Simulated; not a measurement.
**2H-HfBr2 monolayer in a perpendicular field**

What dipole does a perpendicular field induce in the 2H-HfBr2 monolayer, and does the gap follow? A positive field points along +c.

Method: plane-wave DFT, PBE-D3(BJ), built-in PAW.

This is a report of a sequence of runs, with most program output left out.

### Step 1. The structure

The cell holds 3 atoms: 2 Br and 1 Hf. Cell: a = 3.798 Å, b = 3.798 Å, c = 38.442 Å, α = 90.0°, β = 90.0°, γ = 120.0°. Vacuum lies along c.

### Step 2. Relaxing the slab

The starting cell is a guess, so the in-plane lattice and the atoms are relaxed first, with the slab cut off from its images along the normal.

File input.yaml:

```yaml
crystal:
  lattice:
    - [3.7983, 0.0, 0.0]
    - [-1.89915, 3.2894242912, 0.0]
    - [0.0, 0.0, 38.441539051]
  atoms:
    - { symbol: Br, position: [0.3333333333, 0.6666666667, 0.4513346871] }
    - { symbol: Hf, position: [0.0, 0.0, 0.5] }
    - { symbol: Br, position: [0.3333333333, 0.6666666667, 0.5486653129] }
  periodic: [true, true, false]
kpoints:
  mp_grid: { grid: [12, 12, 1] }
hamiltonian:
  xc: pbe
  dispersion: d3bj
scf:
  occupations: { method: fermi_dirac, width: 0.05 }
  convergence: { dr2_threshold: 1.0e-09 }
relax:
  f_tol: 0.004
  max_steps: 90
  cell: {}
output:
  write_potential: true
  write_density: true
  volumetric_format: npy
```

Run with:

```console
> dft run input.yaml --threads 2 --pin off --max-ram 3072MiB --backend cpu --events-out ev --progress --plain --runs-dir out
```

It took 60 s on 2 threads of Arm Neoverse V2, shared host; peak memory 0.68 GiB; 2 min of CPU time.

Step by step:

```
step  energy less that of the first step (eV)  largest force component (eV/Å)  volume (Å³)
   1                                   0.0000                          0.8937       480.30
   2                                  -0.5071                          0.4342       434.69
   3                                  -0.6382                          0.0386       391.10
   4                                  -0.6444                          0.0209       400.58
   5                                  -0.6448                          0.0036       399.06
  6*                                  -0.6432                          0.0035       399.06
```

Relaxation steps marked * repeat the geometry before them on a plane-wave basis chosen anew for their cell, so energy and pressure can jump there.

Forces are held to the 12 operations that the run works with; a distortion that breaks them can't arise in this run.

```
cell as run  before  after  change
      a (Å)   3.798  3.462  -8.8 %
      b (Å)   3.798  3.462  -8.8 %
```

The atoms that moved most (Å, along periodic axes as changes of fractional coordinates times the final cell, across vacuum about the mean position):

```
atom     dx     dy      dz  length
 Br3  0.000  0.000  -0.017   0.017
 Br1  0.000  0.000   0.017   0.017
```

The relaxed structure:

```xyz
3
Lattice="3.4622 0.0000 0.0000 -1.7311 2.9984 0.0000 0.0000 0.0000 38.4415" Properties=species:S:1:pos:R:3
Br    0.0000    1.9989   17.3671
Hf    0.0000    0.0000   19.2208
Br    0.0000    1.9989   21.0744
```

The lattice constant a goes from 3.798 to 3.462 Å.

### Step 3. Atoms held, field 0

A sawtooth potential applies the field, turning back in the middle of the vacuum. With the dipole correction the typed value is the field outside the slab. The induced dipole is small, so the SCF threshold is tight.

The cell differs from the one that the last finished run ended in (c 38.442 → 21.707 Å).

File input.yaml:

```yaml
crystal:
  lattice:
    - [3.4622161885, 0.0, 0.0]
    - [-1.7311080942, 2.9983671726, 0.0]
    - [0.0, 0.0, 21.7073163269]
  atoms:
    - { symbol: Br, position: [0.3333333333, 0.6666666667, 0.4146067558] }
    - { symbol: Hf, position: [0.0, 0.0, 0.5] }
    - { symbol: Br, position: [0.3333333333, 0.6666666667, 0.5853932442] }
kpoints:
  mp_grid: { grid: [12, 12, 1] }
  band_path:
    path: [[0, 0, 0], [0.5, 0, 0], [0.33333333, 0.33333333, 0], [0, 0, 0]]
    npoints: 16
hamiltonian:
  xc: pbe
  dispersion: d3bj
scf:
  occupations: { method: fermi_dirac, width: 0.02585 }
  convergence: { dr2_threshold: 1.0e-10 }
efield:
  axis: 3
  dipole_correction: true
  ramp_position: 0.97
  ramp_width: 0.06
  amplitude: 0
output:
  dos: { projected: true, e_range: [-6, 5] }
  write_potential: true
  write_density: true
  volumetric_format: npy
  elf: true
```

Elapsed: 9.4 s, on 2 threads; peak memory 0.47 GiB.

This step gave:

```
dipole along the normal            : 3.18e-8 e·Å
gap along the path                 : 0.8100 eV
smallest direct gap along the path : 1.633 eV
ionisation energy, upper face      : 3.394 eV
electron affinity, upper face      : 2.584 eV
gap, the smaller of path and mesh  : 0.8100 eV
```

Running mean over a fixed 2.7 Å (it still follows the layers) of the planar mean; the ramp of the sawtooth is left out. Table of electron's electrostatic potential energy less the Fermi level by z:

```
z (Å)  electron's electrostatic potential energy less the Fermi level (eV)
    3                                                                 2.99
    4                                                                 2.99
    5                                                                 2.99
    6                                                                 2.96
    7                                                                 2.14
    8                                                                -3.12
    9                                                                -6.77
   10                                                                -10.3
   11                                                                -8.65
   12                                                                -9.93
   13                                                                -5.63
   14                                                                -1.44
   15                                                                 2.66
   16                                                                 2.98
   17                                                                 2.99
   18                                                                 2.99
```

The density of states has structure finer than the step of the table below, so its rows give means over 0.2 eV, whole bins alone (the curve runs from -6 to 1.31 eV). Peaks (eV: height): -5.59: 5.77, -5.42: 12.0, -4.18: 4.99, -1.26: 7.04, 0.51: 3.52.

Density of states against energy, zero at the Fermi level of the run, which the smearing sets inside the gap; means over each step:

```
energy (eV)  density of states (states/eV a cell)
       -5.8                                  2.74
       -5.6                                  3.99
       -5.4                                  5.96
       -5.2                                  3.90
       -5.0                                  3.14
       -4.8                                  2.74
       -4.6                                  3.23
       -4.4                                  3.11
       -4.2                                  2.53
       -4.0                                 0.560
       -3.8                                6.8e-4
       -3.6                                     0
       -3.4                                     0
       -3.2                                     0
       -3.0                                     0
       -2.8                                     0
       -2.6                                     0
       -2.4                                     0
       -2.2                                     0
       -2.0                                     0
       -1.8                                0.0225
       -1.6                                  1.77
       -1.4                                  2.57
       -1.2                                  2.71
       -1.0                                 0.833
       -0.8                                 0.585
       -0.6                                 0.442
       -0.4                                0.0581
       -0.2                                     0
        0.0                                     0
        0.2                                     0
        0.4                                 0.721
        0.6                                  2.03
        0.8                                  1.20
        1.0                                  1.30
        1.2                                  1.36
```

Projected DOS per atom over height of the atomic layer and energy from the Fermi level. Layers: Br Hf Br from below.

Ten even steps from '_' (0.00 states/eV) to '@' (2.57 states/eV), each cell a mean:
```
__--__
__--__
__--__
______
______
__..__
__::__
__@@__
__**__
______
______
______
______
______
______
______
--__--
++..++
==..==
**..**
%%::%%
==..==
```
Columns: height of the atomic layer (Å) from 9 to 12.7; rows upwards: energy from the Fermi level (eV) from -5.96 to 1.24.

The electronic bands at the labelled points (eV, zero at the Fermi level of the run, which the smearing sets inside the gap):

```
  point  band 17  band 18  band 19  band 20  band 21  band 22  band 23  band 24
      Γ    -4.18    -3.90    -3.90    -1.32     0.93     0.93     1.23     1.72
halfway    -5.27    -4.60    -4.29    -1.39     0.67     1.60     1.72     2.40
      M    -5.41    -5.14    -4.47    -1.70     1.83     1.87     2.73     3.36
halfway    -5.69    -5.44    -5.39    -1.10     1.95     2.07     2.76     2.78
      K    -6.19    -6.14    -5.45    -0.40     1.63     1.97     2.30     3.48
halfway    -5.59    -4.78    -4.69    -1.23     0.50     1.83     2.24     2.38
      Γ    -4.18    -3.90    -3.90    -1.32     0.93     0.93     1.23     1.72
```

ELF in the ca plane at fractional y = 0.667, with atoms of Br within 0.2 Å of it. It is the smooth field of the valence electrons, not physical close to the nuclei.

Ten even steps from '0' (0.00) to '9' (0.90), each cell a mean:
```
00000000000000000123321122112332100000000000
00000000000000000001110133101110000000000000
00000000000000012456642122125665420000000000
00000000000000136899986211268999863100000000
00000000000001368994588411488559986310000000
00000000000001369960058511585006996310000000
00000000000001368971168511586117986310000000
00000000000000257998897311379889975200000000
00000000000000024788874111147888742000000000
```
Columns run along c (16.0 Å, from fractional 0.09 to 0.83 of the cell), rows up along a (3.5 Å). Atoms in or near the plane, at fractional coordinates: Br at (0.41, 0.33), Br at (0.59, 0.33).

Valence density in the ca plane at fractional y = 0.667, with atoms of Br within 0.2 Å of it. It is the smooth field of the valence electrons, not physical close to the nuclei.

Ten even steps from '0' (0.0 e/Å³) to '9' (1.1 e/Å³), each cell a mean:
```
00000000000000000001111244211110000000000000
00000000000000000000111255211100000000000000
00000000000000000012221233212221000000000000
00000000000000000247753111135774200000000000
00000000000000001499995211259999410000000000
00000000000000002692386211268339620000000000
00000000000000001695695211269659610000000000
00000000000000001379974211247997310000000000
00000000000000000124432222223442100000000000
```
Columns run along c (16.0 Å, from fractional 0.09 to 0.83 of the cell), rows up along a (3.5 Å). Atoms in or near the plane, at fractional coordinates: Br at (0.41, 0.33), Br at (0.59, 0.33).

Electrostatic potential energy in the ca plane at fractional y = 0.667, with atoms of Br within 0.2 Å of it. With pseudopotentials it is smooth inside the atoms' cores, unlike the true potential.

Values in eV, 5 rows by 16 columns, each cell a mean:
```
  5   5   5   5   5   5   4   2  -6  -8   1   3   5   5   5   5
  5   5   5   5   5   5   1  -3  -4  -5  -2   0   4   5   5   5
  5   5   5   5   5   4 -21 -48  -3  -1 -40 -31   3   5   5   5
  5   5   5   5   5   4 -30 -60  -4  -1 -51 -42   3   5   5   5
  5   5   5   5   5   4  -4 -15  -2  -2 -12  -8   4   5   5   5
```
Columns run along c (16.0 Å, from fractional 0.09 to 0.83 of the cell; values clipped at the 3rd and 97th percentile), rows up along a (3.5 Å). Atoms in or near the plane, at fractional coordinates: Br at (0.41, 0.33), Br at (0.59, 0.33).

The gap is 0.81 eV, with the valence edge 3.39 eV and the conduction edge 2.58 eV under the upper vacuum level. Spin-orbit coupling, left out in this run, matters for the bands of elements this heavy.

### Step 4. Atoms held, field 0.1 V/Å

Edit input.yaml of step 3 so:

```diff
@@ -25,5 +25,4 @@
   ramp_width: 0.06
-  amplitude: 0
+  amplitude: 0.1
 output:
-  dos: { projected: true, e_range: [-6, 5] }
   write_potential: true
@@ -31,2 +30 @@
   volumetric_format: npy
-  elf: true
```

Elapsed: 10 s, on 2 threads; peak memory 0.44 GiB; 20 s of CPU time.

The dipole is 0.0319 e·Å, and the gap 0.809 eV.

### Step 5. Single point, field -0.1 V/Å

Edit input.yaml of step 4 so:

```diff
@@ -25,3 +25,3 @@
   ramp_width: 0.06
-  amplitude: 0.1
+  amplitude: -0.1
 output:
```

Wall time 9.9 s (2 threads); peak memory 0.44 GiB; 20 s of CPU time.

The dipole is -0.0319 e·Å, and the gap 0.809 eV.

### Step 6. Response, atoms held

This step: plane-wave DFT, PBE-D3(BJ), built-in PAW; response to a field along the normal, atoms held.

The dipoles give the slope, and the difference of two potentials shows where the field is screened.

Numbers from this step:

* equivalent conductor thickness p/(ε₀AE): 5.555 Å
* distance between the outer atoms: 3.707 Å

The dipole of the cell by applied field:

```
applied field (V/Å)  dipole of the cell (e·Å)
            -0.1000                   -0.0319
             0.0000                         0
             0.1000                    0.0319
```

Local field over the applied field, running mean. From the potentials at -0.1 and 0.1 V/Å; running mean over 2.5 Å. Local field over applied field against z:

```
z (Å)  local field over applied field
  4.5                           0.998
  5.0                           0.995
  5.5                           0.986
  6.0                           0.965
  6.5                           0.914
  7.0                           0.810
  7.5                           0.656
  8.0                           0.482
  8.5                           0.314
  9.0                           0.188
  9.5                           0.118
 10.0                          0.0978
 10.5                           0.106
 11.0                           0.110
 11.5                          0.0997
 12.0                           0.104
 12.5                           0.153
 13.0                           0.255
 13.5                           0.410
 14.0                           0.585
 14.5                           0.751
 15.0                           0.878
 15.5                           0.949
 16.0                           0.980
 16.5                           0.992
 17.0                           0.997
 17.5                           0.999
```

Electrons, planar mean, per unit field. Table of induced electron density by z:

```
z (Å)  induced electron density (e/Å³ per V/Å)
  4.5                                   9.9e-6
  5.0                                   2.5e-5
  5.5                                   6.4e-5
  6.0                                   1.6e-4
  6.5                                   4.2e-4
  7.0                                  0.00104
  7.5                                  0.00233
  8.0                                  0.00355
  8.5                                  0.00198
  9.0                                   9.2e-4
  9.5                                  -2.2e-4
 10.0                                  -8.9e-4
 10.5                                   5.0e-4
 11.0                                  -3.1e-4
 11.5                                   1.9e-4
 12.0                                   8.4e-4
 12.5                                  -5.9e-4
 13.0                                 -0.00128
 13.5                                 -0.00326
 14.0                                 -0.00300
 14.5                                 -0.00148
 15.0                                  -6.1e-4
 15.5                                  -2.4e-4
 16.0                                  -9.5e-5
 16.5                                  -3.7e-5
 17.0                                  -1.5e-5
 17.5                                  -5.8e-6
```

The smaller of the gaps on the path and on the k-mesh, counted as 0 under 0.03 eV. The gap stays at 0.810 eV for applied field from -0.1 to 0.1 V/Å.

By hand: between -0.1 and 0.1 V/Å the dipole changes by 0.06373 e·Å, a slope of 0.3187 e·Å²/V. A perfect conductor of thickness t has p = ε₀AEt, so t = 180.95 × 0.3187 / 10.381 = 5.55 Å (e/ε₀ = 180.95 V·Å, A in Å²).

The induced dipole is that of a conductor 5.55 Å thick.

### Step 7. What came out

- gap without field: 0.810 eV
- ionisation energy, upper face: 3.39 eV
- electron affinity, upper face: 2.58 eV
- equivalent conductor thickness, atoms held: 5.55 Å

What this shows: The induced dipole equals that of a perfect conductor 5.55 Å thick, while the outer atoms lie 3.71 Å apart; an out-of-plane ε follows only once a thickness t is chosen, by 1 − 1/ε = 5.55 Å / t. The gap stays within 0.01 eV of 0.81 eV over the fields run, up to 0.1 V/Å in size. Semilocal functionals give gaps that are too small, and excitons are not included. Spin-orbit coupling is left out, which matters for the bands of elements this heavy.

[Logs are printed without paths, hosts, clocks, repeated set-up lines and the standing remarks that a program may print on its own settings, such as how far it seeks lower states.]

[Hosts, paths, dates, database ids (printed as entryN), source tags and the programs' standing remarks are cut or masked in the printed files.]

[Maps of the electrostatic potential energy from the program leave out the sawtooth potential of an applied field or a dipole correction, so their vacuum need not be flat; planar profiles and work functions include it.]

[The density of states shown here was stored with 400 of the rows of the run's finer table, so its peaks can read low, often by over a quarter, or be missed, and its means over a window can be off by a tenth or more.]
